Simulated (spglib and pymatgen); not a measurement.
**La5P12Ir19 structure problem**

A powder of La$_{5}$P$_{12}$Ir$_{19}$ is hexagonal.

Simulated powder pattern, Ag Kα, λ = 0.560885 Å (kinematic, ideal powder, no thermal factors, no anomalous dispersion; the 18 strongest lines at most, above 1 %, up to 2θ = 30°):

```tsv
2θ (°)	I/Imax (%)
10.02	19
11.04	14
12.80	100
13.12	17
15.48	9.6
15.94	22
16.13	11
16.54	14
17.39	14
17.63	9.9
18.86	7.8
22.75	8.5
23.36	9.3
23.67	12
23.85	8.5
25.14	8.5
26.07	14
27.12	6.4
```

Index the lines and give the lattice centring and cell parameters.

Centring P, a = 12.8502 Å, b = 12.8502 Å, c = 4.0463 Å, α = 90.00°, β = 90.00°, γ = 120.00°. Lines: 10.02° (2 2 -4 0), 11.04° (2 1 -3 1), 12.80° (2 2 -4 1), 13.12° (3 1 -4 1), 15.48° (4 1 -5 1), 15.94° (0002), 16.13° (5 1 -6 0), 16.54° (5 0 -5 1), 17.39° (6 0 -6 0), 17.63° (4 3 -7 0), 18.86° (2 2 -4 2), 22.75° (5 1 -6 2), 23.36° (7 1 -8 1), 23.67° (6 0 -6 2), 23.85° (4 3 -7 2), 25.14° (7 2 -9 1), 26.07° (2 2 -4 3), 27.12° (7 3 -10 1). The structure behind the pattern has space group P-62m (No. 189); the lines alone need not fix it.

Structure: Materials Project mp-1204383, relaxed with DFT. (spglib and pymatgen; tolerance 0.01 Å.)
